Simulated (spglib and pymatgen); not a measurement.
**Gd(CoB)4 in P4₂/nmc**

```cif
data_B8Co8Gd2
_chemical_formula_sum 'Gd2 Co8 B8'
_space_group_name_H-M_alt 'P42/nmc :1'
_space_group_IT_number 137
_space_group_name_Hall 'P 4n 2n -1n'
_cell_length_a 5.01623
_cell_length_b 5.01623
_cell_length_c 6.99859
_cell_angle_alpha 90.000
_cell_angle_beta 90.000
_cell_angle_gamma 90.000
loop_
_space_group_symop_operation_xyz
  'x, y, z'
  '-y+1/2, x+1/2, z+1/2'
  '-x, -y, z'
  'y+1/2, -x+1/2, z+1/2'
  'x+1/2, -y+1/2, -z+1/2'
  '-y, -x, -z'
  '-x+1/2, y+1/2, -z+1/2'
  'y, x, -z'
  '-x+1/2, -y+1/2, -z+1/2'
  'y, -x, -z'
  'x+1/2, y+1/2, -z+1/2'
  '-y, x, -z'
  '-x, y, z'
  'y+1/2, x+1/2, z+1/2'
  'x, -y, z'
  '-y+1/2, -x+1/2, z+1/2'
loop_
_atom_site_label
_atom_site_type_symbol
_atom_site_symmetry_multiplicity
_atom_site_Wyckoff_symbol
_atom_site_fract_x
_atom_site_fract_y
_atom_site_fract_z
_atom_site_occupancy
Gd1 Gd 2 a 0.00000 0.00000 0.00000 1
Co1 Co 8 g 0.00000 0.24568 0.36292 1
B1 B 8 g 0.32551 0.00000 0.34188 1
```

Q: Decompose the zone-centre vibrations into irreducible representations and say which are IR or Raman active.

A: Point group 4/mmm, 18 atoms in the primitive cell, 54 modes. Γ = 4A1g + 2A2g + 5B1g + 2B2g + 7Eg + 2A1u + 5A2u + 2B1u + 4B2u + 7Eu. Acoustic: A2u + Eu. IR active: 4A2u + 6Eu. Raman active: 4A1g + 5B1g + 2B2g + 7Eg. Silent: 2A2g + 2A1u + 2B1u + 4B2u. (Labels as in phonopy's character tables, standard setting.)

Q: Can this crystal be polar, piezoelectric or chiral, and how many independent tensor components has it?

A: 
* **Point group**: 4/mmm
* **Centre of inversion**: yes
* **Chiral (Sohncke) group**: no
* **Spontaneous polarisation**: forbidden
* **Dielectric tensor**: 2 independent; non-zero ε11, ε22, ε33
* **Piezoelectric tensor**: all zero
* **Elastic tensor**: 6 independent; non-zero C11, C12, C13, C22, C23, C33, C44, C55, C66

(Cartesian frame: a along x, b in the xy plane; Voigt indices.)

The structure is the DFT-relaxed one (GGA, GGA+U or r2SCAN) of Materials Project entry mp-1181496. Worked out with spglib and pymatgen to 0.01 Å.
